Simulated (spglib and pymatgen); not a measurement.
La2NiO4 in P4₂/ncm

```cif
data_La8Ni4O16
_chemical_formula_sum 'La8 Ni4 O16'
_space_group_name_H-M_alt 'P42/ncm :1'
_space_group_IT_number 138
_space_group_name_Hall 'P 4n 2ab -1n'
_cell_length_a 5.60789
_cell_length_b 5.60789
_cell_length_c 12.42323
_cell_angle_alpha 90.000
_cell_angle_beta 90.000
_cell_angle_gamma 90.000
loop_
_space_group_symop_operation_xyz
  'x, y, z'
  '-y+1/2, x+1/2, z+1/2'
  '-x, -y, z'
  'y+1/2, -x+1/2, z+1/2'
  'x+1/2, -y+1/2, -z'
  '-y, -x, -z+1/2'
  '-x+1/2, y+1/2, -z'
  'y, x, -z+1/2'
  '-x+1/2, -y+1/2, -z+1/2'
  'y, -x, -z'
  'x+1/2, y+1/2, -z+1/2'
  '-y, x, -z'
  '-x, y, z+1/2'
  'y+1/2, x+1/2, z'
  'x, -y, z+1/2'
  '-y+1/2, -x+1/2, z'
loop_
_atom_site_label
_atom_site_type_symbol
_atom_site_symmetry_multiplicity
_atom_site_Wyckoff_symbol
_atom_site_fract_x
_atom_site_fract_y
_atom_site_fract_z
_atom_site_occupancy
La1 La 8 i 0.26280 0.23720 0.11298 1
Ni1 Ni 4 d 0.75000 0.75000 0.75000 1
O1 O 4 a 0.00000 0.00000 0.25000 1
O2 O 4 e 0.00000 0.50000 0.22520 1
O3 O 8 i 0.70353 0.20353 0.07067 1
```

**Question.** What layers does a cut along (001) meet, and what is the surface unit cell?

**Answer.** Surface mesh 5.608 Å × 5.608 Å, angle 90.0°, area 31.45 Å². The stacking repeats (up to a lateral shift) every 12.423 Å. Layers (atoms within 0.1 Å grouped), per mesh:

| layer | height (Å) | atoms | formal charge | gap to next (Å) |
|---|---|---|---|---|
| 1 | 0.00 | O2 | -4 | 0.53 |
| 2 | 0.53 | La2 | +6 | 1.39 |
| 3 | 1.92 | O | -2 | 0.31 |
| 4 | 2.23 | Ni2 O2 | 0 | 0.31 |
| 5 | 2.54 | O | -2 | 1.39 |
| 6 | 3.93 | La2 | +6 | 0.53 |
| 7 | 4.46 | O2 | -4 | 1.76 |
| 8 | 6.21 | O2 | -4 | 0.53 |
| 9 | 6.74 | La2 | +6 | 1.39 |
| 10 | 8.13 | O | -2 | 0.31 |
| 11 | 8.44 | Ni2 O2 | 0 | 0.31 |
| 12 | 8.75 | O | -2 | 1.39 |
| 13 | 10.14 | La2 | +6 | 0.53 |
| 14 | 10.67 | O2 | -4 | 1.76 |

With formal charges La +3, Ni +2, O -2: the layers are charged, but a repeat unit that starts at layer 1 has no dipole, Tasker type II (non-polar for that cut).

Structure: Materials Project mp-21874, relaxed with DFT. Worked out with spglib and pymatgen to 0.01 Å.
